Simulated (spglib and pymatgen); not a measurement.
```cif
data_Ga6Ti4
_chemical_formula_sum 'Ti4 Ga6'
_space_group_name_H-M_alt 'P4/m'
_space_group_IT_number 83
_space_group_name_Hall '-P 4'
_cell_length_a 6.24280
_cell_length_b 6.24280
_cell_length_c 3.97643
_cell_angle_alpha 90.000
_cell_angle_beta 90.000
_cell_angle_gamma 90.000
loop_
_atom_site_label
_atom_site_type_symbol
_atom_site_symmetry_multiplicity
_atom_site_Wyckoff_symbol
_atom_site_fract_x
_atom_site_fract_y
_atom_site_fract_z
_atom_site_occupancy
Ti1 Ti 4 k 0.30355 0.12723 0.50000 1
Ga1 Ga 4 j 0.18234 0.39580 0.00000 1
Ga2 Ga 1 d 0.50000 0.50000 0.50000 1
Ga3 Ga 1 a 0.00000 0.00000 0.00000 1
```

Task: What layers does a cut along (001) meet, and what is the surface unit cell?

Result: Surface mesh 6.243 Å × 6.243 Å, angle 90.0°, area 38.97 Å². The stacking repeats (up to a lateral shift) every 3.976 Å. Layers (atoms within 0.1 Å grouped), per mesh:

| layer | height (Å) | atoms | gap to next (Å) |
|---|---|---|---|
| 1 | 0.00 | Ga5 | 1.99 |
| 2 | 1.99 | Ga Ti4 | 1.99 |

Structure: Materials Project mp-30673, relaxed with DFT. Analysis: spglib and pymatgen, 0.01 Å.
